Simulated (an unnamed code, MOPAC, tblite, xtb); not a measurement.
Bond stretch in B2, triplet.

- GFN2-xTB, 300 K electronic temperature (tblite)
- FCI = unnamed code with full CI/cc-pVTZ, frozen core
- CASSCF(6,8)/cc-pVTZ (unnamed code)
- MRCISD+Q = FIC MRCISD+Q on CASSCF(6,8)/cc-pVTZ, frozen core run with the unnamed code
- NEVPT2 = SC NEVPT2 on CASSCF(6,8)/cc-pVTZ, frozen core in the unnamed code
- NEVPT4(SD) = unnamed code with FIC NEVPT4(SD) on CASSCF(6,8)/cc-pVTZ, frozen core
- PM3, unrestricted, heats of formation (MOPAC)
- GFN1-xTB (xtb)

Minimum and curvature come from a quartic fit to the scan points round the minimum, the wavenumber from the most abundant isotopes. The energy at the longest distance isn't given for restricted levels, nor where a curve turns over.

```
method       R at the minimum / Å  force constant / mdyn Å⁻¹  E(1.82 Å) − E(min) / kcal/mol  harmonic wavenumber / cm⁻¹
-----------  --------------------  -------------------------  -----------------------------  --------------------------
GFN2-xTB                    1.404                       10.2                           44.4                        1770
FCI                         1.604                       3.44                            8.1                        1030
CASSCF(6,8)                 1.617                       3.34                            7.1                        1010
MRCISD+Q                    1.604                       3.45                            8.1                        1030
NEVPT2                      1.609                       3.39                            7.6                        1020
NEVPT4(SD)                  1.605                       3.45                            8.0                        1030
PM3                         1.365                       5.68                           38.3                        1320
GFN1-xTB                    1.434                       7.29                           38.2                        1500
```

The scan ran from 1.21 to 5.68 Å; beyond the distances shown full CI changes its symmetry label. Also computed but left out beside FCI, since their determinant holds another spin at the minimum (<S²> over 0.7 above the pure value): UHF, UMP2, UCCSD, UCCSD(T), UMP2/6-31G*.
